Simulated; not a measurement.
Worked example: self-consistent single point of SiMo3 (P1, 4 atoms in the cell) in the unnamed code.

Computed with PBE (plane waves, PAW; the unnamed code).

```
SiMo3
1.0
    0.00000     3.34157     3.34157
    3.34157     0.00000     3.34157
    3.34157     3.34157     0.00000
Si Mo
1 3
Direct
  0.00569   0.99745   0.00295
  0.51224   0.49360   0.48978
  0.24804   0.24412   0.26183
  0.73403   0.76483   0.74545
```

Reference input (self-consistent single point, DFT, PBE, plane waves, default PAW files): basis.ecutwfc = 420 eV; kpoints.mp_grid.grid = 5 5 5; hamiltonian.xc = pbe; hamiltonian.pseudopotentials = {kind: paw} (the program's default PAW files); scf.occupations.method = fermi_dirac; scf.occupations.width = 0.1 eV. This run's input differs from it in these lines:

Input for the unnamed code:
```diff
@@ -12,3 +12,3 @@
 basis:
-  ecutwfc: 420.0 eV
+  ecutwfc: 250.0 eV
 kpoints:
```

Output, abridged:

```
SCF iter   1: F=—  HF=-15500.699929 eV  |F-HF|=—  |Δ(HF+E_count)|=         —  Δρ=1.71e-2  dr2=1.15e-1  ethr=1.77e-3  ⟨swp⟩=4.9  Hψ=6297  notcnv=0
all-band conjugate gradients solve this SCF's bands
preconditioner: auto → Kerker (q_TF=auto, 2.517 Å⁻¹)
SCF iter   2: F=—  HF=-15500.679364 eV  |F-HF|=—  |Δ(HF+E_count)|=   2.06e-2  Δρ=8.35e-3  dr2=2.17e-2  ethr=2.50e-4  ⟨swp⟩=3.0  Hψ=3642  notcnv=0
SCF iter   3: F=—  HF=-15500.677320 eV  |F-HF|=—  |Δ(HF+E_count)|=   2.04e-3  Δρ=1.38e-3  dr2=5.76e-4  ethr=4.73e-5  ⟨swp⟩=2.0  Hψ=3213  notcnv=0
SCF iter   4: F=—  HF=-15500.677457 eV  |F-HF|=—  |Δ(HF+E_count)|=   1.37e-4  Δρ=1.33e-4  dr2=1.12e-5  ethr=1.25e-6  ⟨swp⟩=2.1  Hψ=2547  notcnv=0
SCF iter   5: F=—  HF=-15500.677495 eV  |F-HF|=—  |Δ(HF+E_count)|=   3.80e-5  Δρ=3.19e-5  dr2=1.01e-6  ethr=2.43e-8  ⟨swp⟩=2.0  Hψ=3052  notcnv=0
SCF iter   6: F=-15500.677495 eV  HF=-15500.677495 eV  |F-HF|=8.15e-10  |Δ(HF+E_count)|=   8.13e-8  Δρ=3.46e-6  dr2=7.01e-9  ethr=2.17e-10  ⟨swp⟩=4.7  Hψ=6279  notcnv=0
SCF 1 converged in 6 iterations: F = -15500.677495 eV  dr2 = 7.01e-9
Free energy (F): -15500.677495 eV
Internal energy: -15500.562288 eV  (E = F + TS)
E sigma→0 (E₀):  -15500.619891 eV
Entropy (-TS):   -0.115207 eV (-28.802 meV/atom)
Fermi energy:    14.646949 eV
--- Forces (eV/Å), atoms counted from 1 ---
  atom   1  Si     0.11803951    -0.08448036    -0.08683295
  atom   2  Mo    -0.00978415    -0.03014296     0.01682527
  atom   3  Mo    -0.01124246    -0.19514716     0.09416915
  atom   4  Mo    -0.09700354     0.30976331    -0.02416695
--- Stress (GPa, compression-positive) ---
      -32.512379      -0.008016       0.257103
       -0.008016     -32.468330      -0.046939
        0.257103      -0.046939     -32.384930
  P = ⅓ Tr σ = -32.4552 GPa (-324.552 kbar)
  The stress holds the Pulay correction. Without it, at fixed plane waves, as pw.x and ABINIT print it: P = -55.3393 GPa
```

The run converged in 6 iterations. Against the reference run the free energy goes up by 394 meV/atom, the pressure hardly changes (-32.36 to -32.46 GPa) and the largest force goes from 0.303 to 0.325 eV/Å.

The starting cell was generated: these elements placed on a structure prototype, without a prior relaxation; it need not be a known phase or ordering of this composition. Its atoms were displaced at random. Spin polarisation is off. The unnamed code's pressure includes its estimate of the finite-basis (Pulay) stress. Without the estimate this run gives -55.34 GPa. The cutoff lies below the one recommended for these files.
